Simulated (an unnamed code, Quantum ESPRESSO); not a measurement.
# Al2Se2, 1 layer: the vacuum level over the valence top at a withheld member of a series

**Set-up.** Quantum ESPRESSO 7.5, PBE, SG15 norm-conserving. Cell and atoms are relaxed under PBE (GBRV files) and held. Screened hybrids with norm-conserving files, screening 0.106 per bohr, fixed occupations, a 9×9×1 mesh with exchange on 3×3×1 q points. Levels count from the potential in the middle of the vacuum. The series steps the share of short-range exact exchange (0.25 is HSE06, 0 is PBE).

| share of short-range exact exchange | vacuum level over the valence top (eV) |
| --- | --- |
| 0 | 5.832 |
| 0.1 | 6.053 |
| 0.2 | 6.277 |
| 0.25 | 6.392 |
| 0.3 | 6.508 |
| 0.4 | 6.743 |

**Question.** What is the vacuum level over the valence top at 0.15?

**Fit.** The rows at 0.1 and 0.2 give a slope of (6.277 − (6.053))/(0.2 − (0.1)) = 2.24, so a straight line gives 6.165 eV. A parabola through these and the row at 0 gives 6.165 eV.

What the calculation gave: 6.164 eV. The line misses by +0.001 and the parabola by +0.001 eV. Both misses are under 5 % of the step from the nearer row.

Caveats: Gaps are those of the mesh; no spin-orbit coupling; the q mesh was not tested; the geometry stays that of PBE.

Measured cost of this study's runs, whether or not they are used above (AlSe, 4 atoms), all on 4 MPI ranks of Arm Neoverse V1, shared host:

| program | run | level | k-mesh | cutoff | runs | wall time |
| --- | --- | --- | --- | --- | --- | --- |
| Quantum ESPRESSO's pw.x | SCF | PBE | 9×9×1 | 60 Ry | 1 | 15 s |
| Quantum ESPRESSO's pp.x | post-processing | PBE | – | – | 1 | 0.77 s |
| Quantum ESPRESSO's pw.x | SCF | screened hybrid | 9×9×1 | 60 Ry | 5 | 73 s to 2 min each |
| Quantum ESPRESSO's pp.x | post-processing | screened hybrid | – | – | 5 | 0.79 s each |
| Quantum ESPRESSO's pw.x | SCF | HSE06 | 9×9×1 | 60 Ry | 1 | 1.7 min |
| Quantum ESPRESSO's pp.x | post-processing | HSE06 | – | – | 1 | 0.79 s |

Each time is that of one step. Some steps read the files of earlier runs, which need not all be listed here.
